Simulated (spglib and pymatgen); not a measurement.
This cell was written in a non-standard basis with a shifted origin.

```xyz
12
Lattice="-5.4401 0.0000 0.0000 -2.7200 -4.7112 0.0000 5.4401 0.0000 8.5853" Properties=species:S:1:pos:R:3 pbc="T T T"
Al     1.6162    -1.9129     5.6132
Al    -1.0277    -1.9129     5.6132
Al    -2.4258    -2.7201     1.3205
Al     0.2942    -4.2025     5.6132
Al    -2.4258    -1.1057     3.4668
Al     3.0143    -1.1057     7.7595
Al    -1.0277    -0.2986     1.3205
Al    -3.8239    -0.2986     1.3205
Mg    -2.4258    -4.2466     4.0120
Mg     0.2943    -2.6761     8.3047
Mg     0.2943    -2.6761     2.9217
Mg    -2.4258    -4.2466     7.2143
```

Q: Determine the space group and list the independent atoms.

A: Hexagonal, point group 6/mmm, Pearson symbol hP12; the primitive cell holds 12 atoms. Sites, in one of the equivalent choices of origin:

Space group P6₃/mmc (No. 194); a = b = 5.4400 Å, c = 8.5853 Å, α = β = 90.00°, γ = 120.00°

| atom | site | symmetry | x | y | z |
|---|---|---|---|---|---|
| Mg | 4f | 3m. | 0.3333 | 0.6667 | 0.0635 |
| Al | 2a | -3m. | 0.0000 | 0.0000 | 0.0000 |
| Al | 6h | mm2 | 0.3427 | 0.1713 | 0.2500 |

The structure is the DFT-relaxed one (GGA, GGA+U or r2SCAN) of Materials Project entry mp-1094116. By spglib and pymatgen, symprec 0.01 Å.
